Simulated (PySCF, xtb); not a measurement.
Al(H)2(iPr) (C₃H₉Al), SMILES C[CH](C)[AlH2].

Harmonic wavenumbers (cm⁻¹) from xtb 6.7.1 with GFN2-xTB at its own minimum, in rising order: 52, 90, 134, 199, 211, 348, 454, 536, 603, 758, 893, 920, 970, 979, 1096, 1148, 1227, 1290, 1397, 1409, 1482, 1492, 1495, 1501, 1750, 1761, 2820, 2954, 2979, 2981, 2984, 2991, 2996.

**Question.** What does PBE-D3(BJ)/def2-SVP run with PySCF give at its own minimum? (The exact figures need the calculation; the answer reports its results.)

**Answer.** 50, 170, 177, 229, 266, 331, 497, 511, 596, 765, 879, 884, 926, 952, 1082, 1137, 1177, 1253, 1335, 1353, 1405, 1422, 1423, 1433, 1845, 1855, 2879, 2938, 2939, 3012, 3013, 3042, 3042. Paired by order, the mean absolute difference is 43 cm⁻¹ and the zero-point energies are 64.2 and 64.1 kcal/mol.
